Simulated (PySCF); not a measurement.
Gas-phase reaction: SiH3F + 4 SiF2(OH)2 ⇌ 2 SiF3 + 3 SiHF + 4 H2O2

Energies from PySCF, thermal terms from the rigid-rotor harmonic-oscillator model, ideal gas at 1 bar. S°(298 K) at PBE0/def2-TZVP differs from the NASA 1993 table for H2O2 (-8 J/mol/K); whether the harmonic model or the table's entry is off was not settled. † marks an energy on the PBE0/def2-TZVP geometry and frequencies. MP2 and CCSD(T) freeze the core. Open shells (unrestricted): SiF3 (multiplicity 2); the rest are closed-shell singlets. No R ln 2 is added for the mirror-image form of SiF2(OH)2, H2O2. SiF2(OH)2, SiHF: computed as isolated molecules; such fragments, hydroxides, amides, oligomers or adducts are transient or little studied in the gas. MP2 isn't extrapolated to the basis-set limit; its ΔH°(298 K) is 3225.7 kJ in def2-SVP and 3390.9 kJ in def2-TZVPP. CCSD(T) isn't extrapolated to the basis-set limit; its ΔH°(298 K) is 3067.0 kJ in def2-SVP and 3253.9 kJ in def2-TZVPP. The harmonic model lacks anharmonicity and excited electronic states, which grow with temperature; levels with a mode under 35 cm⁻¹ are left out. Internal rotation in SiF2(OH)2, H2O2 is treated as a harmonic vibration of one conformer, which makes the entropy rough.

ΔH° and ΔS° at 298 K: CCSD(T)/def2-SVP† 3067 kJ, 651 J/K; M06-2X/def2-TZVP† 3323 kJ, 651 J/K; MP2/def2-TZVPP† 3391 kJ, 651 J/K; PBE/def2-TZVP† 3018 kJ, 651 J/K; r2SCAN/def2-TZVP† 3268 kJ, 651 J/K.

### Question
With the heat capacities included, give log10 K (1 bar) at 500, 600, 1200, 1800, 2500 K from CCSD(T)/def2-SVP†, M06-2X/def2-TZVP†, MP2/def2-TZVPP†, PBE/def2-TZVP†, r2SCAN/def2-TZVP†.

### Answer
```csv
T (K),CCSD(T)/def2-SVP†,M06-2X/def2-TZVP†,MP2/def2-TZVPP†,PBE/def2-TZVP†,r2SCAN/def2-TZVP†
500,-286.6,-313.4,-320.5,-281.5,-307.7
600,-233.5,-255.8,-261.7,-229.2,-251.0
1200,-101.3,-112.4,-115.4,-99.2,-110.1
1800,-57.8,-65.3,-67.2,-56.4,-63.7
2500,-33.8,-39.2,-40.6,-32.8,-38.0
```
